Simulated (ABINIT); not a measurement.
Planning a run of ABINIT 10.8.3 on CsCaH3 (Pm-3m). The input:

```
acell 3*1.0 Angstrom
rprim 
  4.621186000000 0.000000000000 0.000000000000
  0.000000000000 4.621186000000 0.000000000000
  0.000000000000 0.000000000000 4.621186000000
ntypat 3
znucl 55 20 1
natom 5
typat 1 2 3 3 3
xred 
  0.000000000000 0.000000000000 0.000000000000
  0.500000000000 0.500000000000 0.500000000000
  0.500000000000 0.000000000000 0.500000000000
  0.000000000000 0.500000000000 0.500000000000
  0.500000000000 0.500000000000 0.000000000000
pp_dirpath "pseudos"
pseudos "Cs.upf, Ca.upf, H.upf"
ecut 31
iscf -2
irdden 1
kptopt 0
nkpt 50
kpt 
  0.00000000 0.00000000 0.00000000
  0.00000000 0.06250000 0.00000000
  0.00000000 0.12500000 0.00000000
  0.00000000 0.18750000 0.00000000
  0.00000000 0.25000000 0.00000000
  0.00000000 0.31250000 0.00000000
  0.00000000 0.37500000 0.00000000
  0.00000000 0.43750000 0.00000000
  0.00000000 0.50000000 0.00000000
  0.06250000 0.50000000 0.00000000
  0.12500000 0.50000000 0.00000000
  0.18750000 0.50000000 0.00000000
  0.25000000 0.50000000 0.00000000
  0.31250000 0.50000000 0.00000000
  0.37500000 0.50000000 0.00000000
  0.43750000 0.50000000 0.00000000
  0.50000000 0.50000000 0.00000000
  0.43750000 0.43750000 0.00000000
  0.37500000 0.37500000 0.00000000
  0.31250000 0.31250000 0.00000000
  0.25000000 0.25000000 0.00000000
  0.18750000 0.18750000 0.00000000
  0.12500000 0.12500000 0.00000000
  0.06250000 0.06250000 0.00000000
  0.00000000 0.00000000 0.00000000
  0.06250000 0.06250000 0.06250000
  0.12500000 0.12500000 0.12500000
  0.18750000 0.18750000 0.18750000
  0.25000000 0.25000000 0.25000000
  0.31250000 0.31250000 0.31250000
  0.37500000 0.37500000 0.37500000
  0.43750000 0.43750000 0.43750000
  0.50000000 0.50000000 0.50000000
  0.43750000 0.50000000 0.43750000
  0.37500000 0.50000000 0.37500000
  0.31250000 0.50000000 0.31250000
  0.25000000 0.50000000 0.25000000
  0.18750000 0.50000000 0.18750000
  0.12500000 0.50000000 0.12500000
  0.06250000 0.50000000 0.06250000
  0.00000000 0.50000000 0.00000000
  0.50000000 0.50000000 0.50000000
  0.50000000 0.50000000 0.43750000
  0.50000000 0.50000000 0.37500000
  0.50000000 0.50000000 0.31250000
  0.50000000 0.50000000 0.25000000
  0.50000000 0.50000000 0.18750000
  0.50000000 0.50000000 0.12500000
  0.50000000 0.50000000 0.06250000
  0.50000000 0.50000000 0.00000000
istwfk *1
nband 18
nbdbuf 2
tolwfr 1e-08
nstep 40
prtwf 0
prtvol 0
indata_prefix "in"
outdata_prefix "out"
tmpdata_prefix "tmp"
```

```sh
OMP_NUM_THREADS=1 mpirun -n 4 abinit run.abi > log
```

**Question.** Estimate wall time and host memory on 4 MPI ranks of Arm Neoverse V2, shared host.

It took 32 s; on shared hardware allow 16 s to 64 s. Peak host memory was 0.35 GiB.

[Paths, hosts, dates, memory and timing lines, banners, echoed tables and standing remarks are left out of the program output.]

[Logs are printed without paths, hosts, clocks, repeated set-up lines and the standing remarks that a program may print on its own settings, such as how far it seeks lower states.]

[Runs of the session that timed out or met a known fault of the program may be left out.]

[Hosts, paths, dates, database ids (printed as entryN), source tags and the programs' standing remarks are cut or masked in the printed files.]

[G0W0 gaps are taken among the corrected bands and points alone; a level outside them can change the order at an edge.]

[Where the unnamed code stands beside ABINIT at settings called matched, ABINIT's density can come from a denser mesh and the files from another edition; pairs whose starting gaps differed by over 0.03 eV were left out, so agreement reads better than it is.]
